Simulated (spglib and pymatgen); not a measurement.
Ca3BiP structure problem

```
Ca3BiP
1.0
    5.41747     0.00000     0.00000
    0.00000     5.41747     0.00000
    0.00000     0.00000     5.41747
Ca Bi P
3 1 1
Direct
  0.00000   0.50000   0.50000
  0.50000   0.00000   0.50000
  0.50000   0.50000   0.00000
  0.00000   0.00000   0.00000
  0.50000   0.50000   0.50000
```

Question: Give the reciprocal lattice vectors (with 2π) and the volume of the Brillouin zone.

Answer: rows in 1/Å:
```
1.1598  0.0000  0.0000
0.0000  1.1598  0.0000
0.0000  0.0000  1.1598
```

Zone volume 1.560 Å⁻³.

Question: Reduce the Γ-centred 6×6×6 Monkhorst–Pack mesh by symmetry and time reversal: how many points are left?

Answer: 20 of 216.

The structure is the DFT-relaxed one (GGA, GGA+U or r2SCAN) of Materials Project entry mp-1013558. Worked out with spglib and pymatgen to 0.01 Å.
